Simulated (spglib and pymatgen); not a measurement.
Simulated powder pattern, Cu Kα1, λ = 1.54056 Å (kinematic, ideal powder, no thermal factors, no anomalous dispersion; the 14 strongest lines at most, above 1 %, up to 2θ = 90°):

| 2θ (°) | I/Imax (%) |
|---|---|
| 31.98 | 100 |
| 32.38 | 19 |
| 32.83 | 64 |
| 33.86 | 24 |
| 35.14 | 28 |
| 35.36 | 12 |
| 39.68 | 38 |
| 40.29 | 24 |
| 50.23 | 11 |
| 52.11 | 10 |
| 53.13 | 13 |
| 57.83 | 16 |
| 61.32 | 10 |
| 67.20 | 11 |

**Question.** To which candidate does the pattern belong?
(A) Tm2InNi2, Cmmm (No. 65), a = 3.8457 Å, b = 14.0575 Å, c = 3.5773 Å, α = β = γ = 90.00°
(B) EuIn4Ni, Cmcm (No. 63), a = 4.5393 Å, b = 17.0413 Å, c = 7.2595 Å, α = β = γ = 90.00°
(C) Eu(NiAs)2, I4/mmm (No. 139), a = b = 4.0874 Å, c = 10.1268 Å, α = β = γ = 90.00°
(D) Eu(NiGe)2, I4/mmm (No. 139), a = b = 4.1063 Å, c = 10.0493 Å, α = β = γ = 90.00°

**Answer.** B, EuIn4Ni, Cmcm (No. 63), a = 4.5393 Å, b = 17.0413 Å, c = 7.2595 Å, α = β = γ = 90.00°

Other candidates: Eu(NiAs)2, DFT-relaxed, Materials Project mp-6992; Eu(NiGe)2, DFT-relaxed, Materials Project mp-3333; Tm2InNi2, DFT-relaxed, Materials Project mp-1068283.

Coordinates from mp-1103002 of the Materials Project (computed, not measured). Worked out with spglib and pymatgen to 0.01 Å.
